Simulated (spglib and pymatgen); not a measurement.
```yaml
crystal:
  lattice:
    - [7.12804, 0.00000, 0.00000]
    - [0.00000, 7.12804, 0.00000]
    - [0.00000, 0.00000, 4.18216]
  atoms:
    - { symbol: Ho, position: [0.67832, 0.17832, 0.50000] }
    - { symbol: Ho, position: [0.32168, 0.82168, 0.50000] }
    - { symbol: Ho, position: [0.82168, 0.67832, 0.50000] }
    - { symbol: Ho, position: [0.17832, 0.32168, 0.50000] }
    - { symbol: Mg, position: [0.00000, 0.00000, 0.00000] }
    - { symbol: Mg, position: [0.50000, 0.50000, 0.00000] }
    - { symbol: Si, position: [0.11800, 0.61800, 0.00000] }
    - { symbol: Si, position: [0.88200, 0.38200, 0.00000] }
    - { symbol: Si, position: [0.38200, 0.11800, 0.00000] }
    - { symbol: Si, position: [0.61800, 0.88200, 0.00000] }
```

### Question
Give the reciprocal lattice vectors (with 2π) and the volume of the Brillouin zone.

### Answer
rows in 1/Å:
```
0.8815  0.0000  0.0000
0.0000  0.8815  0.0000
0.0000  0.0000  1.5024
```

Zone volume 1.167 Å⁻³.

### Question
Reduce the Γ-centred 6×6×12 Monkhorst–Pack mesh by symmetry and time reversal: how many points are left?

### Answer
70 of 432.

Structure: Materials Project mp-1205678, relaxed with DFT. By spglib and pymatgen, symprec 0.01 Å.
